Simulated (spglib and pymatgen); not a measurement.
Simulated powder pattern, Cu Kα, λ = 1.54184 Å (kinematic, ideal powder, no thermal factors, no anomalous dispersion; the 14 strongest lines at most, above 1 %, up to 2θ = 90°):

```csv
2θ (°),I/Imax (%)
26.90,24
28.78,36
35.85,46
36.54,34
39.80,100
40.84,47
41.47,89
59.61,24
61.39,10
63.67,16
64.42,18
64.58,23
66.57,25
85.49,11
```

Q: Pick the candidate that matches the pattern.
A. Nb4Cr2Si5, Ibam (No. 72), a = 7.8928 Å, b = 16.2939 Å, c = 4.9587 Å, α = β = γ = 90.00°
B. V10Si6B, P-31m (No. 162), a = b = 7.1140 Å, c = 4.8264 Å, α = β = 90.00°, γ = 120.00°
C. Nb5Si3B, P6₃/mcm (No. 193), a = b = 7.6533 Å, c = 5.2967 Å, α = β = 90.00°, γ = 120.00°
D. Nb4V2Si5, Ibam (No. 72), a = 7.8757 Å, b = 16.4228 Å, c = 5.0006 Å, α = β = γ = 90.00°

A: C, Nb5Si3B, P6₃/mcm (No. 193), a = b = 7.6533 Å, c = 5.2967 Å, α = β = 90.00°, γ = 120.00°

Other candidates: Nb4Cr2Si5, DFT-relaxed, Materials Project mp-3276; Nb4V2Si5, DFT-relaxed, Materials Project mp-1191280; V10Si6B, DFT-relaxed, Materials Project mp-1216643.

The structure is the DFT-relaxed one (GGA, GGA+U or r2SCAN) of Materials Project entry mp-1106165. (spglib and pymatgen; tolerance 0.01 Å.)
